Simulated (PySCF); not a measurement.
Gas-phase reaction: H2O2 + 4 GeF2 = 2 GeHF3 + Ge2O2 + F2

Computed with PySCF (xtb for GFN2) and rigid-rotor harmonic-oscillator thermochemistry at 1 bar. S°(298 K) at PBE0/def2-TZVP differs from the NASA 1993 table for H2O2 (-8 J/mol/K); whether the harmonic model or the table's entry is off was not settled. † marks an energy on the PBE0/def2-TZVP geometry and frequencies; other levels use their own. MP2 and CCSD(T) freeze the core. All species are closed-shell singlets. B3LYP is the form with VWN-RPA correlation. Ge: all electrons, no relativistic terms. No R ln 2 is added for the mirror-image form of H2O2. GeHF3, Ge2O2: computed as isolated molecules; such fragments, hydroxides, amides, oligomers or adducts are transient or little studied in the gas. MP2 isn't extrapolated to the basis-set limit; its ΔH°(298 K) is 107.3 kJ in def2-SVP and 112.0 kJ in def2-TZVPP. CCSD(T) isn't extrapolated to the basis-set limit; its ΔH°(298 K) is 135.6 kJ in def2-SVP and 126.3 kJ in def2-TZVPP. The harmonic model lacks anharmonicity and excited electronic states, which grow with temperature; levels with a mode under 35 cm⁻¹ are left out. Internal rotation in H2O2 is treated as a harmonic vibration of one conformer, which makes the entropy rough. Warning, point group unlike the PBE0 one: H2O2 (GFN2-xTB).

```json
[
 {"level": "B3LYP/def2-TZVP†", "ΔE electronic, kJ": "258", "ΔH°(298 K), kJ": "248", "ΔS°(298 K), J/K": "-222", "ΔG°(1200 K), kJ": "502"},
 {"level": "CCSD(T)/def2-TZVPP†", "ΔE electronic, kJ": "136", "ΔH°(298 K), kJ": "126", "ΔS°(298 K), J/K": "-222", "ΔG°(1200 K), kJ": "380"},
 {"level": "GFN2-xTB", "ΔE electronic, kJ": "646", "ΔH°(298 K), kJ": "632", "ΔS°(298 K), J/K": "-216", "ΔG°(1200 K), kJ": "874"},
 {"level": "HF/def2-TZVP†", "ΔE electronic, kJ": "188", "ΔH°(298 K), kJ": "178", "ΔS°(298 K), J/K": "-222", "ΔG°(1200 K), kJ": "432"},
 {"level": "M06-2X/def2-TZVP†", "ΔE electronic, kJ": "156", "ΔH°(298 K), kJ": "146", "ΔS°(298 K), J/K": "-222", "ΔG°(1200 K), kJ": "400"},
 {"level": "MP2/def2-SVP†", "ΔE electronic, kJ": "117", "ΔH°(298 K), kJ": "107", "ΔS°(298 K), J/K": "-222", "ΔG°(1200 K), kJ": "361"},
 {"level": "MP2/def2-TZVPP†", "ΔE electronic, kJ": "122", "ΔH°(298 K), kJ": "112", "ΔS°(298 K), J/K": "-222", "ΔG°(1200 K), kJ": "366"},
 {"level": "PBE/def2-SVP", "ΔE electronic, kJ": "206", "ΔH°(298 K), kJ": "197", "ΔS°(298 K), J/K": "-218", "ΔG°(1200 K), kJ": "445"}
]
```
ΔH° is lowest at MP2/def2-SVP† and highest at GFN2-xTB. No reference value is set beside these.
